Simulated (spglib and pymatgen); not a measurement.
Space group Fd-3m, origin choice 1 (No. 227); a = b = c = 8.7358 Å, α = β = γ = 90.00°

| atom | site | symmetry | x | y | z |
|---|---|---|---|---|---|
| Cd | 8b | -43m | 0.5000 | 0.5000 | 0.5000 |
| Fe | 16c | .-3m | 0.1250 | 0.1250 | 0.1250 |
| O | 32e | .3m | 0.3578 | 0.3578 | 0.3578 |

**Question.** Treat the ions as point charges Cd +2, Fe +3, O -2: what are the Madelung potentials and the lattice sum per formula unit?

**Answer.** Ewald energy -220.99 eV per Cd(FeO2)2 (-21322 kJ/mol). Potentials: Cd (8b) -22.59 V, Fe (16c) -33.99 V, O (32e) 24.11 V (zero of potential: the cell average). This is the point-charge term alone, without repulsion, polarisation or covalency.

Coordinates from mp-21333 of the Materials Project (computed, not measured). Worked out with spglib and pymatgen to 0.01 Å.
